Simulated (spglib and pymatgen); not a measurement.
## CsPrS2 in P6₃/mmc

Space group P6₃/mmc (No. 194); a = b = 4.264 Å, c = 16.224 Å, α = β = 90.00°, γ = 120.00°

| atom | site | symmetry | x | y | z |
|---|---|---|---|---|---|
| Cs | 2c | -6m2 | 0.3333 | 0.6667 | 0.2500 |
| Pr | 2a | -3m. | 0.0000 | 0.0000 | 0.0000 |
| S | 4f | 3m. | 0.6667 | 0.3333 | 0.0943 |

In the conventional cell, repeated periodically, the Cs atom at (0.3333, 0.6667, 0.2500) of the first cell is removed; no atom relaxes.

Task: What space group results, and how do the sites split?

Result: Hexagonal, point group -6m2 (order 12, from 24), Pearson symbol hP7. Sites in one of the equivalent settings:

Space group P-6m2 (No. 187); a = 4.2636 Å, b = 4.2636 Å, c = 16.2238 Å, α = 90.00°, β = 90.00°, γ = 120.00°

| atom | site | symmetry | x | y | z |
|---|---|---|---|---|---|
| Cs | 1f | -6m2 | 0.6667 | 0.3333 | 0.5000 |
| Pr | 2g | 3m. | 0.0000 | 0.0000 | 0.2500 |
| S | 2h | 3m. | 0.3333 | 0.6667 | 0.3443 |
| S | 2i | 3m. | 0.6667 | 0.3333 | 0.1557 |

Structure: Materials Project mp-9037, relaxed with DFT. Analysis: spglib and pymatgen, 0.01 Å.
